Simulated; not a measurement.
Subject: the energy of configuration A over configuration B. The value is E(A) − E(B).

Cell A: a slab of Bi2Se3 (R-3m) cut along (0001), 21 atoms, hexagonal cell of 8.29 Å (59.5 Å²), symmetry P3m1 within 0.02 Å, 7.2 Å thick under 16 Å of vacuum, in-plane vectors held at the crystal's; planes from bottom to top: Se4 | Bi4 | Se4 | Bi4 | FeSe4; added, foreign or displaced atoms, within the planes: Fe bound to 3 Se at 2.44 Å; partly filled levels (a metallic host or states in the gap) with PBE; spin state with PBE: net moment 2.3 μB a cell, k-point mesh 4×4×1.
```yaml
crystal:
  lattice:
    - [8.28760, 0.00000, 0.00000]
    - [-4.14380, 7.17727, 0.00000]
    - [0.00000, 0.00000, 22.73343]
  atoms:
    - { symbol: Se, position: [0.99929, 0.99965, 0.34322] }
    - { symbol: Bi, position: [0.16779, 0.33221, 0.41345] }
    - { symbol: Se, position: [0.33333, 0.16667, 0.50190] }
    - { symbol: Bi, position: [0.98621, 0.99311, 0.58330] }
    - { symbol: Se, position: [0.16551, 0.33449, 0.65621] }
    - { symbol: Se, position: [0.00000, 0.50000, 0.34638] }
    - { symbol: Bi, position: [0.16779, 0.83558, 0.41345] }
    - { symbol: Se, position: [0.32789, 0.66395, 0.49755] }
    - { symbol: Bi, position: [0.00000, 0.50000, 0.57774] }
    - { symbol: Se, position: [0.16551, 0.83102, 0.65621] }
    - { symbol: Se, position: [0.50035, 0.99965, 0.34322] }
    - { symbol: Bi, position: [0.66442, 0.33221, 0.41345] }
    - { symbol: Se, position: [0.83605, 0.17211, 0.49755] }
    - { symbol: Bi, position: [0.50689, 0.99311, 0.58330] }
    - { symbol: Se, position: [0.66898, 0.33449, 0.65621] }
    - { symbol: Se, position: [0.50035, 0.50071, 0.34322] }
    - { symbol: Bi, position: [0.66667, 0.83333, 0.40941] }
    - { symbol: Se, position: [0.83605, 0.66395, 0.49755] }
    - { symbol: Bi, position: [0.50689, 0.51379, 0.58330] }
    - { symbol: Se, position: [0.66667, 0.83333, 0.65837] }
    - { symbol: Fe, position: [0.33333, 0.16667, 0.64010] }
```

Cell B: a slab of Bi2Se3 (R-3m) cut along (0001), 21 atoms, hexagonal cell of 8.29 Å (59.5 Å²), symmetry P3m1 within 0.02 Å, 7.2 Å thick under 16 Å of vacuum, in-plane vectors held at the crystal's; planes from bottom to top: Se4 | Bi4 | Se4 | Bi4 | FeSe4; added, foreign or displaced atoms, within the planes: Fe bound to 3 Se at 2.44 Å; spin state with PBE: net moment 2.1 μB a cell, k-point mesh 4×4×1.
```xyz
21
Lattice="8.2876 0.0000 0.0000 -4.1438 7.1773 0.0000 0.0000 0.0000 23.4549" Properties=species:S:1:pos:R:3 pbc="T T T"
Se    -0.0274    -0.0158     7.8587
Bi    -0.0008     2.3929     9.4344
Se     2.0719     1.1962    11.2900
Bi     0.0227     0.0131    13.3499
Se    -0.0401     2.4156    15.0465
Se    -2.0719     3.5886     7.8554
Bi    -2.0719     5.9801     9.4344
Se    -0.0415     4.7609    11.3954
Bi    -2.0719     3.5886    13.1563
Se    -2.0719     5.9348    15.0465
Se     4.1712    -0.0158     7.8587
Bi     4.1446     2.3929     9.4344
Se     6.2157     1.2442    11.3954
Bi     4.1211     0.0131    13.3499
Se     4.1839     2.4156    15.0465
Se     2.0719     3.6202     7.8587
Bi     2.0719     5.9811     9.3857
Se     4.1853     4.7609    11.3954
Bi     2.0719     3.5624    13.3499
Se     2.0719     5.9811    14.9231
Fe     2.0719     1.1962    14.9242
```

Plane-wave PAW calculations with the program, its default PAW set, cutoff 420 eV, 500 eV for r2SCAN. The structures are at rest with PBE+D3(BJ), within the held lattices; other levels are single points on them. Neutral cells; Fermi-Dirac smearing of at most 0.05 eV in the solids, energies taken to zero width. The lattices are those relaxed with PBE+D3(BJ), so at other levels the solids can be strained, which adds to the spread. Larger cells are relaxed from a start prepared with the learned potential CHGNet till forces fall under 0.03 eV/Å, which some starts already meet. A dispersion term (D3(BJ), or D4 for r2SCAN) was computed beside these levels and is taken off wherever the name lacks it. The PAW files were made for PBE and serve at the other functionals too. Space groups of crystals are read within 0.01 Å. Static lattices, no vibrational contributions. The structures are the rest points that the relaxations reached, not proven lowest. The runs are scalar-relativistic, without spin-orbit coupling. No Hubbard U is applied. No search over spin orders was made beyond those shown. Values are for these cell sizes. The state moves with the level: A has a net moment of 2.5 μB with r2SCAN and 2.3 μB with PBE. Cell A has symmetry P3m1 within 0.02 Å and got no random move, so less symmetric positions, which may lie lower, weren't tried. Cell B has symmetry P3m1 within 0.02 Å and got no random move, so less symmetric positions, which may lie lower, weren't tried.

### Question
Give the value at the level r2SCAN.

### Answer
0.17 eV for A less B, so B lies lower.

### Question
What do the other levels give, and how wide is the spread?

### Answer
```csv
Functional,value (eV),less r2SCAN
PBE,0.17,0.00
```

The levels shown span only 0.00 eV, too little to tell them apart.
